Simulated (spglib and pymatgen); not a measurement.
**Zr$_{5}$Al$_{4}$ in P6₃/mcm**

Space group P6₃/mcm (No. 193); a = b = 8.439 Å, c = 5.791 Å, α = β = 90.00°, γ = 120.00°

```
atom  site  symmetry       x       y       z
----  ----  --------  ------  ------  ------
Zr      6g       m2m  0.2911  0.2911  0.7500
Zr      4d       3.2  0.3333  0.6667  0.0000
Al      6g       m2m  0.3694  0.3694  0.2500
Al      2b      -3.m  0.0000  0.0000  0.0000
```

All Zr atoms are moved by 0.15 Å along [110], the rest is kept.

Task: Give the symmetry of the changed crystal and its independent sites.

Result: Orthorhombic, point group mm2 (order 4, from 24), Pearson symbol oS36. (No energy is implied.) Sites in one of the equivalent settings:

Space group Amm2 (No. 38); a = 5.7913 Å, b = 14.6175 Å, c = 8.4394 Å, α = β = γ = 90.00°

```
atom  site  symmetry       x       y       z
----  ----  --------  ------  ------  ------
Zr      2b       mm2  0.5000  0.5000  0.8089
Zr      2a       mm2  0.0000  0.0000  0.7267
Zr      4d       m..  0.0000  0.1456  0.1633
Zr      4e       m..  0.5000  0.3544  0.3722
Zr      8f         1  0.2500  0.3333  0.0178
Al      4d       m..  0.0000  0.3153  0.3153
Al      4e       m..  0.5000  0.1847  0.1847
Al      2a       mm2  0.0000  0.0000  0.3694
Al      2b       mm2  0.5000  0.5000  0.1306
Al      4c       .m.  0.2500  0.0000  0.0000
```

Structure: Materials Project mp-570774, relaxed with DFT. (spglib and pymatgen; tolerance 0.01 Å.)
